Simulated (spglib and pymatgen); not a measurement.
LaGa$_{2}$Ni$_{3}$ structure problem

```cif
data_Ga6La3Ni9
_chemical_formula_sum 'La3 Ga6 Ni9'
_space_group_name_H-M_alt 'P-62m'
_space_group_IT_number 189
_space_group_name_Hall 'P -6 -2'
_cell_length_a 8.90662
_cell_length_b 8.90662
_cell_length_c 4.12173
_cell_angle_alpha 90.000
_cell_angle_beta 90.000
_cell_angle_gamma 120.000
loop_
_atom_site_label
_atom_site_type_symbol
_atom_site_symmetry_multiplicity
_atom_site_Wyckoff_symbol
_atom_site_fract_x
_atom_site_fract_y
_atom_site_fract_z
_atom_site_occupancy
La1 La 2 d 0.33333 0.66667 0.50000 1
La2 La 1 a 0.00000 0.00000 0.00000 1
Ga1 Ga 3 f 0.00000 0.53123 0.00000 1
Ga2 Ga 3 g 0.72553 0.72553 0.50000 1
Ni1 Ni 6 j 0.16586 0.37243 0.00000 1
Ni2 Ni 3 g 0.28639 0.28639 0.50000 1
```

Task: Which lines does a powder of this crystal give with Mo Kα radiation (λ = 0.71073 Å)?

Result: Simulated powder pattern, Mo Kα, λ = 0.71073 Å (kinematic, ideal powder, no thermal factors, no anomalous dispersion; the 30 strongest lines at most, above 1 %, up to 2θ = 45°):

```
2θ (°)  d (Å)  I/Imax (%)                    hkl
------  -----  ----------  ---------------------
11.22   3.635          11             (1 0 -1 1)
13.49   3.025         9.8             (1 1 -2 1)
14.50   2.816          68             (2 0 -2 1)
15.89   2.571          40             (3 0 -3 0)
17.17   2.380         100             (2 1 -3 1)
18.37   2.227          57             (2 2 -4 0)
18.75   2.181          72             (3 0 -3 1)
19.86   2.061          58                 (0002)
20.90   1.959          39             (2 2 -4 1)
21.24   1.928          10             (4 0 -4 0)
21.57   1.899          10             (3 1 -4 1)
23.17   1.770          12             (3 2 -5 0)
25.25   1.626          18             (3 2 -5 1)
25.53   1.608          22             (3 0 -3 2)
27.18   1.512          36             (2 2 -4 2)
27.70   1.484         9.7  (3 3 -6 0)+(3 1 -4 2)
28.48   1.445          22             (5 0 -5 1)
29.97   1.374          17             (4 2 -6 1)
30.70   1.343         9.9             (3 2 -5 2)
31.40   1.313          21             (5 1 -6 1)
32.09   1.286        10.0             (6 0 -6 0)
32.55   1.268         9.0             (4 3 -7 0)
33.23   1.243          14             (2 1 -3 3)
34.11   1.212          11             (3 0 -3 3)
37.23   1.113         7.9             (4 4 -8 0)
38.03   1.091          11             (6 0 -6 2)
38.42   1.080         9.7             (4 3 -7 2)
40.15   1.035         9.5             (6 2 -8 1)
40.71   1.022         9.4  (6 1 -7 2)+(7 1 -8 0)
42.54   0.980         9.8             (4 4 -8 2)
```

The structure is the DFT-relaxed one (GGA, GGA+U or r2SCAN) of Materials Project entry mp-1223449. Worked out with spglib and pymatgen to 0.01 Å.
